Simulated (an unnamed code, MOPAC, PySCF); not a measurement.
Noncovalent pair: FH2Sb (SMILES [F][SbH2]) (first 4 atoms) with FH2Sb (SMILES [F][SbH2]); geometry from B3LYP-D3(BJ)/def2-TZVP.
(charge 0, multiplicity 1):
```xyz
8

F      1.004    -0.029     0.913
Sb    -0.707    -0.009    -0.048
H     -1.148    -1.595     0.441
H      0.040    -0.657    -1.468
F     -1.003     0.127     2.833
Sb     0.674    -0.238     3.785
H      0.794    -1.855     3.221
H     -0.194    -0.790     5.178
```

Counterpoise-corrected where a basis set is named; no monomer relaxation. Rows marked so take none.

Rows in STO-3G carry no dispersion term and start afresh at each structure; the Pople sets are all-electron and without relativity. The state reached by PM6, PM7 isn't checked; PM7 holds dispersion and hydrogen-bond terms.

Run with the unnamed code with Gaussian orbitals; MOPAC for PM6, PM7 (differences of heats of formation); PySCF for STO-3G rows. Values without a source in brackets are computed. In def2 rows elements past Kr take small-core potentials, without spin–orbit coupling.

One of these levels gives -3.31 kcal/mol for the interaction energy. Which?
A. HF/STO-3G (no counterpoise)
B. PM6
C. HF/def2-TZVPPD
D. PM7

A, HF/STO-3G (no counterpoise). The others give -5.71 (PM6), 1.25 (PM7), -4.81 (HF/def2-TZVPPD)
